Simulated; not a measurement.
A set of cells, compared by their volume per atom.

Cell A: LiMgH3 (cubic perovskite, Pm-3m), 5 atoms in the cell; this is a structure built by hand that this text hasn't matched to a measured one, k-point mesh 10×10×10 on the run's own vectors.
```
LiMgH3
1.0
    3.75607     0.00000     0.00000
    0.00000     3.75607     0.00000
    0.00000     0.00000     3.75607
Li Mg H
1 1 3
Direct
  0.50000   0.50000   0.50000
  0.00000   0.00000   0.00000
  0.50000   0.00000   0.00000
  0.00000   0.50000   0.00000
  0.00000   0.00000   0.50000
```

Cell B: LiMgH3 (R3c), 10 atoms in the cell; this is a cell whose start was taken from, or built on, an entry of a structure database, and that this text hasn't matched to a measured one, k-point mesh 8×8×8 on the run's own vectors.
```yaml
crystal:
  lattice:
    - [-2.47777, 4.29163, 0.00000]
    - [-4.95555, 0.00000, 0.00000]
    - [-2.47777, 1.43054, 4.44631]
  atoms:
    - { symbol: Li, position: [0.28941, 0.28941, 0.13176] }
    - { symbol: Li, position: [0.78941, 0.78941, 0.63176] }
    - { symbol: Mg, position: [0.99867, 0.99867, 0.00399] }
    - { symbol: Mg, position: [0.49867, 0.49867, 0.50399] }
    - { symbol: H, position: [0.70057, 0.10034, 0.80829] }
    - { symbol: H, position: [0.10034, 0.39080, 0.80829] }
    - { symbol: H, position: [0.39080, 0.70057, 0.80829] }
    - { symbol: H, position: [0.20057, 0.89080, 0.30829] }
    - { symbol: H, position: [0.60034, 0.20057, 0.30829] }
    - { symbol: H, position: [0.89080, 0.60034, 0.30829] }
```

Computed with an electronic-structure code (plane waves, PAW), the program's default PAW set. Each column's cells are at rest at that level. The structures are the rest points that the relaxations reached, not proven lowest. The meshes named are those of the closing points.

Values (Å³):

| cell | PBE |
|---|---|
| A | 10.60 |
| B | 9.46 |

With PBE the value of A exceeds that of B by 1.14 Å³.

The program is a code for electronic structure.
